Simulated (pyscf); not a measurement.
Structures and frequencies: ωB97X-D3(BJ)/def2-SVP in PySCF.

Q: For the elementary gas-phase step H₃C–O–Ti(OH)(OH)–OH + water (H₂O) -> HO–Ti(OH)(OH)–OH + methanol (H₃C–OH) (singlet surface; O–Ti, H–O broken, O–Ti, H–O formed), what barrier and reaction energy does ωB97X-D3(BJ)/def2-TZVP give, measured from the separated reactants?

A: ΔE‡ = 3.5 kcal/mol, ΔE = +2.2 kcal/mol. ωB97M-D3(BJ)/def2-TZVP gives 4.5 kcal/mol and +1.5 kcal/mol. Zero-point energy shifts the barrier by +0.8 kcal/mol. It is a four-centre exchange, with an imaginary mode of 900i cm⁻¹. On the reactant side the descent ends in an adduct with a O–Ti contact, 9.9 kcal/mol under the separated species and 13.4 kcal/mol under the saddle at ωB97X-D3(BJ)/def2-TZVP. On the product side the descent ends in an adduct with a O–Ti contact (not fully relaxed), 13.3 kcal/mol under the separated species and 14.6 kcal/mol under the saddle at ωB97X-D3(BJ)/def2-TZVP. What is counted as formed (O–Ti) is already present as a longer contact in the reactant adduct; forming that adduct is a step of its own. What is counted as broken (O–Ti) persists as a longer contact in the product adduct; parting that adduct is a step of its own. This is the saddle that the search found; another between the same sides may lie lower.
